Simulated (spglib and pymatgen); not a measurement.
```
Y4MgIr
1.0
    0.00000     6.89199     6.89199
    6.89199     0.00000     6.89199
    6.89199     6.89199     0.00000
Y Mg Ir
16 4 4
Direct
  0.20789   0.59737   0.59737
  0.59737   0.20789   0.59737
  0.59737   0.59737   0.20789
  0.59737   0.59737   0.59737
  0.06278   0.43722   0.43722
  0.06278   0.06278   0.43722
  0.43722   0.06278   0.06278
  0.43722   0.43722   0.06278
  0.43722   0.06278   0.43722
  0.06278   0.43722   0.06278
  0.18659   0.81341   0.81341
  0.18659   0.18659   0.81341
  0.81341   0.18659   0.18659
  0.81341   0.81341   0.18659
  0.81341   0.18659   0.81341
  0.18659   0.81341   0.18659
  0.51210   0.82930   0.82930
  0.82930   0.51210   0.82930
  0.82930   0.82930   0.51210
  0.82930   0.82930   0.82930
  0.82544   0.39152   0.39152
  0.39152   0.82544   0.39152
  0.39152   0.39152   0.82544
  0.39152   0.39152   0.39152
```

Task: Give the reciprocal lattice vectors (with 2π) and the volume of the Brillouin zone.

Result: rows in 1/Å:
```
-0.4558   0.4558   0.4558
 0.4558  -0.4558   0.4558
 0.4558   0.4558  -0.4558
```

Zone volume 0.3789 Å⁻³.

Task: How many irreducible k-points remain of a Γ-centred 6×6×6 mesh, with time reversal?

Result: 16 of 216.

Coordinates from mp-1207822 of the Materials Project (computed, not measured). By spglib and pymatgen, symprec 0.01 Å.
